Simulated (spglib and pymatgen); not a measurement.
Simulated powder pattern, Cu Kα, λ = 1.54184 Å (kinematic, ideal powder, no thermal factors, no anomalous dispersion; the 14 strongest lines at most, above 1 %, up to 2θ = 90°):

| 2θ (°) | I/Imax (%) |
|---|---|
| 21.55 | 100 |
| 26.61 | 10 |
| 31.14 | 27 |
| 32.10 | 35 |
| 34.87 | 29 |
| 35.14 | 21 |
| 38.19 | 43 |
| 38.33 | 13 |
| 42.79 | 24 |
| 43.44 | 12 |
| 45.33 | 32 |
| 47.44 | 19 |
| 53.86 | 10 |
| 54.82 | 11 |

### Question
To which candidate does the pattern belong?
A. AgF3, P6₁22 (No. 178), a = b = 5.0270 Å, c = 15.2790 Å, α = β = 90.00°, γ = 120.00°
B. Sr7Ag3, P6₃mc (No. 186), a = b = 11.3644 Å, c = 7.2884 Å, α = β = 90.00°, γ = 120.00°
C. PbS, R3m, hexagonal axes (No. 160), a = b = 4.2253 Å, c = 10.3558 Å, α = β = 90.00°, γ = 120.00°
D. Ag2S, P2₁ (No. 4), a = 4.2161 Å, b = 5.7448 Å, c = 5.7024 Å, α = γ = 90.00°, β = 102.08°

### Answer
D, Ag2S, P2₁ (No. 4), a = 4.2161 Å, b = 5.7448 Å, c = 5.7024 Å, α = γ = 90.00°, β = 102.08°

Other candidates: PbS, DFT-relaxed, Materials Project mp-1057015; AgF3, DFT-relaxed, Materials Project mp-18536; Sr7Ag3, DFT-relaxed, Materials Project mp-1106092.

Coordinates from mp-31053 of the Materials Project (computed, not measured). Worked out with spglib and pymatgen to 0.01 Å.
